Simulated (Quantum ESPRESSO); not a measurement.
```yaml
crystal:
  lattice:
    - [7.55941, 0.00000, 0.00000]
    - [0.00000, 5.82782, 0.00000]
    - [0.00000, 0.00000, 10.28391]
  atoms:
    - { symbol: Ba, position: [0.49188, 0.25000, 0.80635] }
    - { symbol: Ba, position: [0.50812, 0.75000, 0.19365] }
    - { symbol: Ba, position: [0.00812, 0.75000, 0.30635] }
    - { symbol: Ba, position: [0.99188, 0.25000, 0.69365] }
    - { symbol: Ba, position: [0.66022, 0.25000, 0.41488] }
    - { symbol: Ba, position: [0.33978, 0.75000, 0.58512] }
    - { symbol: Ba, position: [0.83978, 0.75000, 0.91488] }
    - { symbol: Ba, position: [0.16022, 0.25000, 0.08512] }
    - { symbol: Si, position: [0.72835, 0.25000, 0.08006] }
    - { symbol: Si, position: [0.27165, 0.75000, 0.91994] }
    - { symbol: Si, position: [0.77165, 0.75000, 0.58006] }
    - { symbol: Si, position: [0.22835, 0.25000, 0.41994] }
    - { symbol: O, position: [0.19350, 0.98015, 0.84907] }
    - { symbol: O, position: [0.80650, 0.01985, 0.15093] }
    - { symbol: O, position: [0.30650, 0.01985, 0.34907] }
    - { symbol: O, position: [0.69350, 0.98015, 0.65093] }
    - { symbol: O, position: [0.69350, 0.51985, 0.65093] }
    - { symbol: O, position: [0.30650, 0.48015, 0.34907] }
    - { symbol: O, position: [0.80650, 0.48015, 0.15093] }
    - { symbol: O, position: [0.19350, 0.51985, 0.84907] }
    - { symbol: O, position: [0.80727, 0.25000, 0.93035] }
    - { symbol: O, position: [0.19273, 0.75000, 0.06965] }
    - { symbol: O, position: [0.69273, 0.75000, 0.43035] }
    - { symbol: O, position: [0.30727, 0.25000, 0.56965] }
    - { symbol: O, position: [0.98735, 0.75000, 0.58385] }
    - { symbol: O, position: [0.01265, 0.25000, 0.41615] }
    - { symbol: O, position: [0.51265, 0.25000, 0.08385] }
    - { symbol: O, position: [0.48735, 0.75000, 0.91615] }
```
The geometry is a computed Materials Project entry, not a measured one. It is Ba2SiO4 in Pnma; whether this form has been observed was not checked. Stability against distortions was not tested. Forces on the atoms reach 0.28 eV/Å at this level.

A lattice sum over point charges, one formal value an element (Ba +2, Si +4, O -2), with no Sternheimer factor, costs far less than a self-consistent run. Taken along the main axis of each site's self-consistent tensor, it gives:

```json
[
 {"site": "Si (atoms 9, 10, 11, 12)", "V along that axis, point charges (a.u.)": "0.017"},
 {"site": "O1 (atoms 13, 14, 15, 16, 17, 18, …)", "V along that axis, point charges (a.u.)": "0.211"},
 {"site": "O2 (atoms 21, 22, 23, 24)", "V along that axis, point charges (a.u.)": "0.200"},
 {"site": "O3 (atoms 25, 26, 27, 28)", "V along that axis, point charges (a.u.)": "0.238"}
]
```

Q: How do the values of a PBE PAW density (pw.x of a modified build of Quantum ESPRESSO, JTH datasets) with the all-electron reconstruction of Petrilli and co-workers compare?

A: 
| site | Vzz, PAW (a.u.) | PAW over point charges |
|---|---|---|
| Si | 0.089 | 5.3 |
| O1 | 0.285 | 1.3 |
| O2 | 0.337 | 1.7 |
| O3 | 0.352 | 1.5 |
  Cores are frozen. Against all-electron runs on small test molecules, this scheme's |Vzz| missed by −6 % on Si, −2 to +6 % on O. Ba had no test against all-electron runs. Spin–orbit coupling is left out, a limit on Ba. Where η passes 0.9 the sign of Vzz means little.
